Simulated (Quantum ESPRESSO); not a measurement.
Worked example: relaxation of the atoms of CuCl (R3m, 2 atoms in the cell) in Quantum ESPRESSO.

Level of theory: PBEsol, SSSP 1.1.2 efficiency (PBE) pseudopotentials (plane waves; Quantum ESPRESSO).

Input as run:

```fortran
&CONTROL
    calculation = 'relax'
    prefix = 'pwscf'
    outdir = './tmp/'
    pseudo_dir = './'
    verbosity = 'high'
    forc_conv_thr = 7.8e-03
/
&SYSTEM
    ibrav = 0
    nat = 2
    ntyp = 2
    ecutwfc = 50
    ecutrho = 400
    occupations = 'smearing'
    smearing = 'fermi-dirac'
    degauss = 0.00147
    input_dft = 'pbesol'
/
&ELECTRONS
    conv_thr = 1e-10
    mixing_beta = 0.5
/
&IONS
/
ATOMIC_SPECIES
Cu    63.5460  Cu_pbe_v1.2.uspp.F.UPF
Cl    35.4500  cl_pbe_v1.4.uspp.F.UPF
ATOMIC_POSITIONS {crystal}
Cu    0.0159600000    0.0159600000    0.0159600000
Cl    0.2500000000    0.2500000000    0.2500000000
K_POINTS {automatic}
6 6 6  0 0 0
CELL_PARAMETERS {angstrom}
   0.0000000000     2.7131150000     2.7131150000
   2.7131150000     0.0000000000     2.7131150000
   2.7131150000     2.7131150000     0.0000000000
```

Log, with long lists cut:

```
     Self-consistent Calculation

     iteration #  1     ecut=    50.00 Ry     beta= 0.50

---- Real-time Memory Report at c_bands before calling an iterative solver
           162 MiB given to the printing process from OS
            41 MiB allocation reported by mallinfo(arena+hblkhd)
------------------

     negative rho (up, down):  1.484E-02 0.000E+00

     total energy              =    -435.92989112 Ry
     estimated scf accuracy    <       1.30308010 Ry

     iteration #  2     ecut=    50.00 Ry     beta= 0.50

---- Real-time Memory Report at c_bands before calling an iterative solver
   [... lines left out ...]
           188 MiB given to the printing process from OS
            61 MiB allocation reported by mallinfo(arena+hblkhd)
------------------

     negative rho (up, down):  1.432E-02 0.000E+00

     total energy              =    -436.61359818 Ry
     estimated scf accuracy    <          6.5E-09 Ry

     iteration # 16     ecut=    50.00 Ry     beta= 0.50

---- Real-time Memory Report at c_bands before calling an iterative solver
           188 MiB given to the printing process from OS
            61 MiB allocation reported by mallinfo(arena+hblkhd)
------------------

     negative rho (up, down):  1.432E-02 0.000E+00
     End of self-consistent calculation

     the Fermi energy is     7.1916 ev

!    total energy              =    -436.61359818 Ry
     estimated scf accuracy    <          8.2E-11 Ry
     smearing contrib. (-TS)   =      -0.00000000 Ry
     internal energy E=F+TS    =    -436.61359818 Ry

     convergence has been achieved in  16 iterations

     negative rho (up, down):  1.432E-02 0.000E+00

     Forces acting on atoms (cartesian axes, Ry/au):

     atom    1 type  1   force =    -0.00859981   -0.00859981   -0.00859981
     atom    2 type  2   force =     0.00859981    0.00859981    0.00859981

     Total force =     0.021065     Total SCF correction =     0.000001

     BFGS Geometry Optimization
     Energy error            =      4.4E-04 Ry
     Gradient error          =      8.6E-03 Ry/Bohr

   [... lines left out ...]
     the Fermi energy is     7.1528 ev
!    total energy              =    -436.61522780 Ry
     Total force =     0.000292     Total SCF correction =     0.000000
     bfgs converged in   7 scf cycles and   6 bfgs steps
   [... lines left out ...]
     (criteria: energy <  1.0E-04 Ry, force <  7.8E-03 Ry/Bohr)

     End of BFGS Geometry Optimization

     Final energy             =    -436.6152278044 Ry

     File ./tmp/pwscf.bfgs deleted, as requested
Begin final coordinates

ATOMIC_POSITIONS (crystal)
Cu               0.0082292869        0.0082292869        0.0082292869
Cl               0.2577307131        0.2577307131        0.2577307131
End final coordinates

   JOB DONE.
```

The run converged.  The full log also holds: “WARNING: bfgs curvature condition failed, Theta= 0.972”.

Summary of the result:
Free energy E − TS: -5940.4528 eV
Top of the valence band (on the code's own zero): 6.97 eV
Gap on the k-point mesh: 0.36 eV
Largest force (vector length): 0.005 eV/Å
Relaxation steps: 6

The starting cell has typed, rounded lattice constants, without a prior relaxation at this level. Its lattice was rescaled by up to half a per cent. For this run, on top of that: one atom moved by 0.15 angstrom. The relaxation keeps the symmetry of its start, so its end need not be a minimum.

Cost on one core of a shared machine: roughly 2 min.
